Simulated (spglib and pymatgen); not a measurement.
# Cu4SnP10 in R3m

Space group R3m, hexagonal axes (No. 160); a = 7.2566 Å, b = 7.2566 Å, c = 17.7296 Å, α = 90.00°, β = 90.00°, γ = 120.00°

| atom | site | symmetry | x | y | z |
|---|---|---|---|---|---|
| Cu | 3a | 3m | 0.0000 | 0.0000 | 0.0007 |
| Cu | 9b | .m | 0.1658 | 0.3316 | 0.2064 |
| Sn | 3a | 3m | 0.0000 | 0.0000 | 0.4274 |
| P | 9b | .m | 0.3406 | 0.1703 | 0.1657 |
| P | 3a | 3m | 0.0000 | 0.0000 | 0.8733 |
| P | 9b | .m | 0.3380 | 0.1690 | 0.0430 |
| P | 9b | .m | 0.1719 | 0.3438 | 0.3327 |

Problem. Do the factor-group analysis of the Γ-point phonons.

Solution. Point group 3m, 15 atoms in the primitive cell, 45 modes. Γ = 11A1 + 4A2 + 15E. Acoustic: A1 + E. IR active: 10A1 + 14E. Raman active: 10A1 + 14E. Silent: 4A2. (Labels as in phonopy's character tables, standard setting.)

Coordinates from mp-34126 of the Materials Project (computed, not measured). Analysis: spglib and pymatgen, 0.01 Å.
